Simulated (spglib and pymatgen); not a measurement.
Simulated powder pattern, Cu Kα, λ = 1.54184 Å (kinematic, ideal powder, no thermal factors, no anomalous dispersion; the 14 strongest lines at most, above 1 %, up to 2θ = 90°):

| 2θ (°) | I/Imax (%) |
|---|---|
| 17.59 | 28 |
| 17.89 | 100 |
| 34.06 | 37 |
| 34.51 | 16 |
| 34.55 | 10 |
| 35.61 | 16 |
| 36.24 | 15 |
| 41.65 | 40 |
| 41.87 | 20 |
| 45.51 | 11 |
| 55.31 | 12 |
| 59.53 | 6.8 |
| 60.54 | 25 |
| 63.55 | 6.8 |

Task: Which structure gives this pattern?
A. LiMnSbO4, P4₃22 (No. 95), a = b = 6.2591 Å, c = 8.7182 Å, α = β = γ = 90.00°
B. LiNiSbO4, Imma (No. 74), a = 6.0566 Å, b = 6.2117 Å, c = 8.6311 Å, α = β = γ = 90.00°
C. Na3Ni2SbO6, C2/m (No. 12), a = 5.3662 Å, b = 9.2905 Å, c = 5.6839 Å, α = γ = 90.00°, β = 108.28°
D. LiCoSbO4, Imma (No. 74), a = 6.0421 Å, b = 6.2042 Å, c = 8.8507 Å, α = β = γ = 90.00°

Result: B, LiNiSbO4, Imma (No. 74), a = 6.0566 Å, b = 6.2117 Å, c = 8.6311 Å, α = β = γ = 90.00°

Other candidates: LiCoSbO4, DFT-relaxed, Materials Project mp-773085; Na3Ni2SbO6, DFT-relaxed, Materials Project mp-971678; LiMnSbO4, DFT-relaxed, Materials Project mp-755701.

Structure: Materials Project mp-756254, relaxed with DFT. By spglib and pymatgen, symprec 0.01 Å.
